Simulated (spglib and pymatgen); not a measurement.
This cell was written in a non-standard basis with a shifted origin.

```xyz
12
Lattice="6.4280 -1.7052 -6.0633 -7.3741 2.8797 -2.8088 3.2551 1.9276 -6.5696" Properties=species:S:1:pos:R:3 pbc="T T T"
Co    -0.0026     1.3672    -8.7531
Co     2.1564     1.7542    -7.5698
Co    -1.5450     3.1331    -8.9992
Co    -0.7344     1.2837    -4.7662
Co     4.1513     1.3444   -11.0756
Co    -4.4357     2.6626    -6.1955
Ge     3.7019     2.3196   -13.1992
Ge     2.0744     1.3558    -9.9144
Ta    -0.1858     2.4329   -11.2500
Ta     3.1027    -0.4507    -6.0927
Ta     4.3345     0.2787    -8.5787
Ta     1.0460     3.1623   -13.7361
```

Q: What is the symmetry of this crystal? Give space group, standard cell and sites.

A: Hexagonal, point group 6/mmm, Pearson symbol hP12; the primitive cell holds 12 atoms. Sites, in one of the equivalent choices of origin:

Space group P6₃/mmc (No. 194); a = b = 4.850 Å, c = 7.581 Å, α = β = 90.00°, γ = 120.00°

```
atom  site  symmetry       x       y       z
----  ----  --------  ------  ------  ------
Ta      4f       3m.  0.6667  0.3333  0.0608
Co      6h       mm2  0.1713  0.3426  0.2500
Ge      2a      -3m.  0.0000  0.0000  0.0000
```

Structure: Materials Project mp-1217780, relaxed with DFT. Analysis: spglib and pymatgen, 0.01 Å.
